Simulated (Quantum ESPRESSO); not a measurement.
# Magnetic state of MnZn3 from several starts

Aim: find out which collinear order of MnZn3 costs least.

Method: PBE; plane waves with GBRV 1.5 PBE potentials, no spin-orbit coupling, in Quantum ESPRESSO 7.5.

### 1. The starting structure

It takes space group Pm-3m (No. 221, cubic). The conventional cell has a = 3.860 Å, b = 3.860 Å, c = 3.860 Å, α = 90.00°, β = 90.00°, γ = 90.00°. Mn has 12 Zn at 2.73 Å nearest. Nearest to Zn lie 4 Mn at 2.73 Å and 8 Zn at 2.73 Å. Farther neighbours are not listed.

The cell comes from the Crystallography Open Database.

### 2. Run 1 (ferro +)

The signs are those of the starting moments on the seeded atoms, the atoms that are given a moment.

The input, pw.in:

```
&CONTROL
  calculation = 'scf'
  prefix = 'pwscf'
  outdir = './tmp'
  pseudo_dir = './pseudo'
  disk_io = 'nowf'
  tprnfor = .true.
  tstress = .true.
/
&SYSTEM
  ibrav = 0
  celldm(1) = 8
  nat = 4
  ntyp = 2
  ecutwfc = 40
  ecutrho = 280
  nbnd = 49
  occupations = 'smearing'
  smearing = 'fd'
  degauss = 0.00367493
  nspin = 2
  starting_magnetization(1) = 0.2333
  starting_magnetization(2) = 0
/
&ELECTRONS
  conv_thr = 8d-09
  electron_maxstep = 150
  mixing_beta = 0.3
/
ATOMIC_SPECIES
Mn     54.9380 mn_pbe_v1.5.uspp.F.UPF
Zn     65.3800 zn_pbe_v1.uspp.F.UPF
CELL_PARAMETERS alat
   0.9117928551319    0.0000000000000    0.0000000000000
   0.0000000000000    0.9117928551319    0.0000000000000
   0.0000000000000    0.0000000000000    0.9117928551319
ATOMIC_POSITIONS crystal
Mn      0.0000000000    0.0000000000    0.0000000000
Zn      0.0000000000    0.5000000000    0.5000000000
Zn      0.5000000000    0.0000000000    0.5000000000
Zn      0.5000000000    0.5000000000    0.0000000000
K_POINTS automatic
8 8 8 0 0 0
```

Launch:

```bash
$ OMP_NUM_THREADS=1 mpirun -n 4 pw.x -nk 4 -in pw.in > pw.out
```

What it wrote:

```text
Program PWSCF v.7.5 starts

     Message from routine setup:
     using ibrav=0 with symmetry is DISCOURAGED, use correct ibrav instead

     K-points division:     npool     =       4
     Subspace diagonalization in iterative solution of the eigenvalue problem:

     G-vector sticks info
     --------------------
     sticks:   dense  smooth     PW     G-vecs:    dense   smooth      PW
     Sum        1201     673    213                30839    13205    2325

     Using Slab Decomposition

     bravais-lattice index     =            0
     lattice parameter (alat)  =       8.0000  a.u.
     unit-cell volume          =     388.1133 (a.u.)^3
     number of atoms/cell      =            4
     number of atomic types    =            2
     number of electrons       =        75.00
     number of Kohn-Sham states=           49
     kinetic-energy cutoff     =      40.0000  Ry
     charge density cutoff     =     280.0000  Ry
     scf convergence threshold =      8.0E-09
     mixing beta               =       0.3000
     number of iterations used =            8  plain     mixing
     Exchange-correlation= SLA  PW   PBE  PBE
                           (   1   4   3   4   0   0   0)

     celldm(1)=   8.000000  celldm(2)=   0.000000  celldm(3)=   0.000000
     celldm(4)=   0.000000  celldm(5)=   0.000000  celldm(6)=   0.000000

     crystal axes: (cart. coord. in units of alat)
               a(1) = (   0.911793   0.000000   0.000000 )
               a(2) = (   0.000000   0.911793   0.000000 )
               a(3) = (   0.000000   0.000000   0.911793 )

     reciprocal axes: (cart. coord. in units 2 pi/alat)
               b(1) = (  1.096740  0.000000  0.000000 )
               b(2) = (  0.000000  1.096740  0.000000 )
               b(3) = (  0.000000  0.000000  1.096740 )

     PseudoPot. # 1 for Mn read from file:
     mn_pbe_v1.5.uspp.F.UPF
     Pseudo is Ultrasoft + core correction, Zval = 15.0
     Generated by new atomic code, or converted to UPF format
     Using radial grid of  859 points,  6 beta functions with:
                l(1) =   0
                l(2) =   0
                l(3) =   1
                l(4) =   1
                l(5) =   2
                l(6) =   2
     Q(r) pseudized with  8 coefficients,  rinner =    0.950   0.950   0.950
                                                       0.950   0.950

     PseudoPot. # 2 for Zn read from file:
     zn_pbe_v1.uspp.F.UPF
     Pseudo is Ultrasoft, Zval = 20.0
     Generated by new atomic code, or converted to UPF format
     Using radial grid of  943 points,  6 beta functions with:
                l(1) =   0
                l(2) =   0
                l(3) =   1
                l(4) =   1
                l(5) =   2
                l(6) =   2
     Q(r) pseudized with  8 coefficients,  rinner =    1.100   1.100   1.100
                                                       1.100   1.100

     atomic species   valence    mass     pseudopotential
     Mn               15.00    54.93800     Mn( 1.00)
     Zn               20.00    65.38000     Zn( 1.00)

     Starting magnetic structure
     atomic species   magnetization
     Mn              0.233
     Zn              0.000

     48 Sym. Ops., with inversion, found

   Cartesian axes

     site n.     atom                  positions (alat units)
         1        Mn     tau(   1) = (   0.0000000   0.0000000   0.0000000  )
         2        Zn     tau(   2) = (   0.0000000   0.4558964   0.4558964  )
         3        Zn     tau(   3) = (   0.4558964   0.0000000   0.4558964  )
         4        Zn     tau(   4) = (   0.4558964   0.4558964   0.0000000  )

     number of k points=    35  Fermi-Dirac smearing, width (Ry)=  0.0037
                       cart. coord. in units 2pi/alat
        k(    1) = (   0.0000000   0.0000000   0.0000000), wk =   0.0019531
        k(    2) = (   0.0000000   0.0000000   0.1370925), wk =   0.0117188
        k(    3) = (   0.0000000   0.0000000   0.2741851), wk =   0.0117188
        k(    4) = (   0.0000000   0.0000000   0.4112776), wk =   0.0117188
        k(    5) = (   0.0000000   0.0000000  -0.5483702), wk =   0.0058594
        [... 30 further k-points ...]

     Dense  grid:    30839 G-vectors     FFT dimensions: (  40,  40,  40)

     Smooth grid:    13205 G-vectors     FFT dimensions: (  30,  30,  30)

     Check: negative core charge=   -0.000030
     Generating pointlists ...
     new r_m :   0.2660 (alat units)  2.1276 (a.u.) for type    1
     new r_m :   0.2660 (alat units)  2.1276 (a.u.) for type    2

     Initial potential from superposition of free atoms

     starting charge      74.4995, renormalised to      75.0000
     Starting wfcs are   52 randomized atomic wfcs

     Self-consistent Calculation

     iteration #  1     ecut=    40.00 Ry     beta= 0.30
     Davidson diagonalization with overlap
     ethr =  1.00E-02,  avg # of iterations =  3.5

     total energy              =   -1595.04965804 Ry
     estimated scf accuracy    <       2.49285631 Ry

     total magnetization       =     2.31 Bohr mag/cell
     absolute magnetization    =     2.87 Bohr mag/cell

     iteration #  2     ecut=    40.00 Ry     beta= 0.30
     Davidson diagonalization with overlap
     ethr =  3.32E-03,  avg # of iterations =  2.1

     total energy              =   -1595.36856657 Ry
     estimated scf accuracy    <       4.37187522 Ry

     total magnetization       =     1.84 Bohr mag/cell
     absolute magnetization    =     2.19 Bohr mag/cell

     iteration #  3     ecut=    40.00 Ry     beta= 0.30
     Davidson diagonalization with overlap
     ethr =  3.32E-03,  avg # of iterations =  2.0

     total energy              =   -1595.85332648 Ry
     estimated scf accuracy    <       0.15502668 Ry

     total magnetization       =     2.62 Bohr mag/cell
     absolute magnetization    =     3.20 Bohr mag/cell

     [... further iterations left out ...]

     iteration # 11     ecut=    40.00 Ry     beta= 0.30
     Davidson diagonalization with overlap
     ethr =  5.29E-09,  avg # of iterations =  2.1

     total energy              =   -1595.87202398 Ry
     estimated scf accuracy    <       0.00000019 Ry

     total magnetization       =     2.85 Bohr mag/cell
     absolute magnetization    =     3.63 Bohr mag/cell

     iteration # 12     ecut=    40.00 Ry     beta= 0.30
     Davidson diagonalization with overlap
     ethr =  2.56E-10,  avg # of iterations =  2.1

     total energy              =   -1595.87202407 Ry
     estimated scf accuracy    <       0.00000003 Ry

     total magnetization       =     2.85 Bohr mag/cell
     absolute magnetization    =     3.63 Bohr mag/cell

     iteration # 13     ecut=    40.00 Ry     beta= 0.30
     Davidson diagonalization with overlap
     ethr =  4.00E-11,  avg # of iterations =  2.0

     total energy              =   -1595.87202408 Ry
     estimated scf accuracy    <       0.00000001 Ry

     total magnetization       =     2.85 Bohr mag/cell
     absolute magnetization    =     3.63 Bohr mag/cell

     iteration # 14     ecut=    40.00 Ry     beta= 0.30
     Davidson diagonalization with overlap
     ethr =  1.63E-11,  avg # of iterations =  2.0

     Magnetic moment per site  (integrated on atomic sphere of radius R)
     atom   1 (R=0.266)  charge= 13.6160  magn=  3.1222
     atom   2 (R=0.266)  charge= 18.8737  magn= -0.0740
     atom   3 (R=0.266)  charge= 18.8737  magn= -0.0740
     atom   4 (R=0.266)  charge= 18.8737  magn= -0.0740

     End of self-consistent calculation

     [... lines left out ...]
     the Fermi energy is    14.2506 ev

!    total energy              =   -1595.87202409 Ry
     estimated scf accuracy    <          6.4E-10 Ry
     smearing contrib. (-TS)   =      -0.00134186 Ry
     internal energy E=F+TS    =   -1595.87068223 Ry

     The total energy is F=E-TS. E is the sum of the following terms:
     one-electron contribution =   -1167.82434147 Ry
     hartree contribution      =     614.85843406 Ry
     xc contribution           =    -153.20991371 Ry
     ewald contribution        =    -889.69486110 Ry

     total magnetization       =     2.85 Bohr mag/cell
     absolute magnetization    =     3.63 Bohr mag/cell

     convergence has been achieved in  14 iterations

     Forces acting on atoms (cartesian axes, Ry/au):

     atom    1 type  1   force =     0.00000000    0.00000000    0.00000000
     atom    2 type  2   force =     0.00000000    0.00000000    0.00000000
     atom    3 type  2   force =     0.00000000    0.00000000    0.00000000
     atom    4 type  2   force =     0.00000000    0.00000000    0.00000000

     Total force =     0.000000     Total SCF correction =     0.000000

     Computing stress (Cartesian axis) and pressure

          total   stress  (Ry/bohr**3)                   (kbar)     P=      -25.76
  -0.00017510   0.00000000   0.00000000          -25.76        0.00        0.00
   0.00000000  -0.00017510   0.00000000            0.00      -25.76        0.00
   0.00000000   0.00000000  -0.00017510            0.00        0.00      -25.76

=------------------------------------------------------------------------------=
   JOB DONE.
=------------------------------------------------------------------------------=
```

It took 23 s on 4 MPI ranks of Intel Xeon 6975P-C (Granite Rapids), shared host; peak memory 0.47 GiB; 91 s of CPU time.

Spin moment in the atom's sphere by atom:

| atom | spin moment in the atom's sphere (μB) |
| --- | --- |
| Mn1 | 3.12 |
| Zn2 | -0.07 |
| Zn3 | -0.07 |
| Zn4 | -0.07 |

This step gave:

* smearing term TS: 0.01826 eV
* pressure: -2.576 GPa
* magnetization: 2.854 μB
* absolute magnetization: 3.63 μB
* final state: ferromagnetic

### 3. Run 2, typed as antiferro q=(0,0,1/2) +−

This order needs a doubled cell of 8 atoms. The wavevector q is in fractions of the reciprocal vectors of the crystal's primitive cell, as the cells of these inputs are built from it; moments change sign between cells as cos(2π q·R).

The input, pw.in:

```
&CONTROL
  calculation = 'scf'
  prefix = 'pwscf'
  outdir = './tmp'
  pseudo_dir = './pseudo'
  disk_io = 'nowf'
  tprnfor = .true.
  tstress = .true.
/
&SYSTEM
  ibrav = 0
  celldm(1) = 8
  nat = 8
  ntyp = 3
  ecutwfc = 40
  ecutrho = 280
  nbnd = 91
  occupations = 'smearing'
  smearing = 'fd'
  degauss = 0.00367493
  nspin = 2
  starting_magnetization(1) = 0.2333
  starting_magnetization(2) = -0.2333
  starting_magnetization(3) = 0
/
&ELECTRONS
  conv_thr = 1.6d-08
  electron_maxstep = 150
  mixing_beta = 0.3
/
ATOMIC_SPECIES
Mn1    54.9380 mn_pbe_v1.5.uspp.F.UPF
Mn2    54.9380 mn_pbe_v1.5.uspp.F.UPF
Zn     65.3800 zn_pbe_v1.uspp.F.UPF
CELL_PARAMETERS alat
   0.9117928551319    0.0000000000000    0.0000000000000
   0.0000000000000    0.9117928551319    0.0000000000000
   0.0000000000000    0.0000000000000    1.8235857102639
ATOMIC_POSITIONS crystal
Mn1     0.0000000000    0.0000000000    0.0000000000
Mn2     0.0000000000    0.0000000000    0.5000000000
Zn      0.0000000000    0.5000000000    0.2500000000
Zn      0.0000000000    0.5000000000    0.7500000000
Zn      0.5000000000    0.0000000000    0.2500000000
Zn      0.5000000000    0.0000000000    0.7500000000
Zn      0.5000000000    0.5000000000    0.0000000000
Zn      0.5000000000    0.5000000000    0.5000000000
K_POINTS automatic
8 8 4 0 0 0
```

What it wrote:

```text
[banner, memory and clock lines left out]
Program PWSCF v.7.5 starts

     Message from routine setup:
     using ibrav=0 with symmetry is DISCOURAGED, use correct ibrav instead

     bravais-lattice index     =            0
     lattice parameter (alat)  =       8.0000  a.u.
     unit-cell volume          =     776.2266 (a.u.)^3
     number of atoms/cell      =            8
     number of atomic types    =            3
     number of electrons       =       150.00
     number of Kohn-Sham states=           91
     kinetic-energy cutoff     =      40.0000  Ry
     charge density cutoff     =     280.0000  Ry
     scf convergence threshold =      1.6E-08
     mixing beta               =       0.3000
     number of iterations used =            8  plain     mixing
     Exchange-correlation= SLA  PW   PBE  PBE
                           (   1   4   3   4   0   0   0)

     celldm(1)=   8.000000  celldm(2)=   0.000000  celldm(3)=   0.000000
     celldm(4)=   0.000000  celldm(5)=   0.000000  celldm(6)=   0.000000

     crystal axes: (cart. coord. in units of alat)
               a(1) = (   0.911793   0.000000   0.000000 )
               a(2) = (   0.000000   0.911793   0.000000 )
               a(3) = (   0.000000   0.000000   1.823586 )

     reciprocal axes: (cart. coord. in units 2 pi/alat)
               b(1) = (  1.096740  0.000000  0.000000 )
               b(2) = (  0.000000  1.096740  0.000000 )
               b(3) = (  0.000000  0.000000  0.548370 )

     PseudoPot. # 1 for Mn read from file:
     mn_pbe_v1.5.uspp.F.UPF
     Pseudo is Ultrasoft + core correction, Zval = 15.0

     PseudoPot. # 2 for Mn read from file:
     mn_pbe_v1.5.uspp.F.UPF
     Pseudo is Ultrasoft + core correction, Zval = 15.0

     PseudoPot. # 3 for Zn read from file:
     zn_pbe_v1.uspp.F.UPF
     Pseudo is Ultrasoft, Zval = 20.0

     atomic species   valence    mass     pseudopotential
     Mn1              15.00    54.93800     Mn( 1.00)
     Mn2              15.00    54.93800     Mn( 1.00)
     Zn               20.00    65.38000     Zn( 1.00)

     Starting magnetic structure
     atomic species   magnetization
     Mn1             0.233
     Mn2            -0.233
     Zn              0.000

     16 Sym. Ops., with inversion, found

   Cartesian axes

     site n.     atom                  positions (alat units)
         1        Mn1    tau(   1) = (   0.0000000   0.0000000   0.0000000  )
         2        Mn2    tau(   2) = (   0.0000000   0.0000000   0.9117929  )
         3        Zn     tau(   3) = (   0.0000000   0.4558964   0.4558964  )
         4        Zn     tau(   4) = (   0.0000000   0.4558964   1.3676893  )
         5        Zn     tau(   5) = (   0.4558964   0.0000000   0.4558964  )
         6        Zn     tau(   6) = (   0.4558964   0.0000000   1.3676893  )
         7        Zn     tau(   7) = (   0.4558964   0.4558964   0.0000000  )
         8        Zn     tau(   8) = (   0.4558964   0.4558964   0.9117929  )

     number of k points=    45  Fermi-Dirac smearing, width (Ry)=  0.0037
                       cart. coord. in units 2pi/alat
        k(    1) = (   0.0000000   0.0000000   0.0000000), wk =   0.0039062
        k(    2) = (   0.0000000   0.0000000   0.1370925), wk =   0.0078125
        k(    3) = (   0.0000000   0.0000000  -0.2741851), wk =   0.0039062
        k(    4) = (   0.0000000   0.1370925   0.0000000), wk =   0.0156250
        k(    5) = (   0.0000000   0.1370925   0.1370925), wk =   0.0312500
        [... 40 further k-points ...]

     Dense  grid:    61589 G-vectors     FFT dimensions: (  40,  40,  80)

     Smooth grid:    26491 G-vectors     FFT dimensions: (  30,  30,  60)

     Check: negative core charge=   -0.000030
     Generating pointlists ...
     new r_m :   0.2660 (alat units)  2.1276 (a.u.) for type    1
     new r_m :   0.2660 (alat units)  2.1276 (a.u.) for type    2
     new r_m :   0.2660 (alat units)  2.1276 (a.u.) for type    3

     Initial potential from superposition of free atoms

     starting charge     148.9990, renormalised to     150.0000
     Starting wfcs are  104 randomized atomic wfcs

     Self-consistent Calculation

     iteration #  1     ecut=    40.00 Ry     beta= 0.30
     Davidson diagonalization with overlap
     ethr =  1.00E-02,  avg # of iterations =  2.4

     total energy              =   -3190.07785230 Ry
     estimated scf accuracy    <       5.02674181 Ry

     total magnetization       =     0.00 Bohr mag/cell
     absolute magnetization    =     5.56 Bohr mag/cell

     iteration #  2     ecut=    40.00 Ry     beta= 0.30
     Davidson diagonalization with overlap
     ethr =  3.35E-03,  avg # of iterations =  2.1

     total energy              =   -3190.77302099 Ry
     estimated scf accuracy    <       8.65553841 Ry

     total magnetization       =    -0.00 Bohr mag/cell
     absolute magnetization    =     4.63 Bohr mag/cell

     [... further iterations left out ...]

     iteration # 14     ecut=    40.00 Ry     beta= 0.30
     Davidson diagonalization with overlap
     ethr =  1.34E-10,  avg # of iterations =  2.3

     total energy              =   -3191.74482951 Ry
     estimated scf accuracy    <       0.00000004 Ry

     total magnetization       =     0.00 Bohr mag/cell
     absolute magnetization    =     6.95 Bohr mag/cell

     iteration # 15     ecut=    40.00 Ry     beta= 0.30
     Davidson diagonalization with overlap
     ethr =  2.90E-11,  avg # of iterations =  2.3

     Magnetic moment per site  (integrated on atomic sphere of radius R)
     atom   1 (R=0.266)  charge= 13.6184  magn=  3.0183
     atom   2 (R=0.266)  charge= 13.6184  magn= -3.0183
     atom   3 (R=0.266)  charge= 18.8775  magn= -0.0000
     atom   4 (R=0.266)  charge= 18.8775  magn= -0.0000
     atom   5 (R=0.266)  charge= 18.8775  magn= -0.0000
     atom   6 (R=0.266)  charge= 18.8775  magn= -0.0000
     atom   7 (R=0.266)  charge= 18.8721  magn= -0.0596
     atom   8 (R=0.266)  charge= 18.8721  magn=  0.0596

     End of self-consistent calculation

     [... lines left out ...]
     the Fermi energy is    14.4363 ev

!    total energy              =   -3191.74482953 Ry
     estimated scf accuracy    <       0.00000001 Ry
     smearing contrib. (-TS)   =      -0.00248159 Ry
     internal energy E=F+TS    =   -3191.74234794 Ry

     The total energy is F=E-TS. E is the sum of the following terms:
     one-electron contribution =   -2335.65286340 Ry
     hartree contribution      =    1229.68773858 Ry
     xc contribution           =    -306.38750093 Ry
     ewald contribution        =   -1779.38972220 Ry

     total magnetization       =     0.00 Bohr mag/cell
     absolute magnetization    =     6.95 Bohr mag/cell

     convergence has been achieved in  15 iterations

     Forces acting on atoms (cartesian axes, Ry/au):

     atom    1 type  1   force =     0.00000000    0.00000000    0.00000000
     atom    2 type  2   force =     0.00000000    0.00000000    0.00000000
     atom    3 type  3   force =     0.00000000    0.00000000   -0.00000442
     atom    4 type  3   force =     0.00000000    0.00000000    0.00000442
     atom    5 type  3   force =     0.00000000    0.00000000   -0.00000442
     atom    6 type  3   force =     0.00000000    0.00000000    0.00000442
     atom    7 type  3   force =     0.00000000    0.00000000    0.00000000
     atom    8 type  3   force =     0.00000000    0.00000000    0.00000000

     Total force =     0.000009     Total SCF correction =     0.000016
     SCF correction compared to forces is large: reduce conv_thr to get better values

     Computing stress (Cartesian axis) and pressure

          total   stress  (Ry/bohr**3)                   (kbar)     P=      -27.88
  -0.00008901   0.00000000   0.00000000          -13.09        0.00        0.00
   0.00000000  -0.00008901   0.00000000            0.00      -13.09        0.00
   0.00000000   0.00000000  -0.00039052            0.00        0.00      -57.45
```

Run time: 2.4 min. Hardware: 4 MPI ranks; peak memory 1 GiB; 9.5 min of CPU time.

Spin moment in the atom's sphere by atom:

| atom | spin moment in the atom's sphere (μB) |
| --- | --- |
| Mn1 | 3.02 |
| Mn2 | -3.02 |
| Zn3 | 0.00 |
| Zn4 | 0.00 |
| Zn5 | 0.00 |
| Zn6 | 0.00 |
| Zn7 | -0.06 |
| Zn8 | 0.06 |

Read from the output:

```
smearing term TS       : 0.03376 eV
pressure               : -2.788 GPa
magnetization          : 0 μB
absolute magnetization : 6.949 μB
final state            : antiferromagnetic
```

(Continued in part 2 of 3.)

[Logs and program files are shortened in this print: banners, set-up blocks, solver, clock and traceback lines can be left out without a mark of their own.]

[Logs are printed without paths, hosts, clocks, repeated set-up lines and the standing remarks that a program may print on its own settings, such as how far it seeks lower states.]

[Hosts, paths, dates, database ids (printed as entryN), source tags and the programs' standing remarks are cut or masked in the printed files.]

[Where a cell is said to come from a database of computed structures, the database is the Materials Project.]
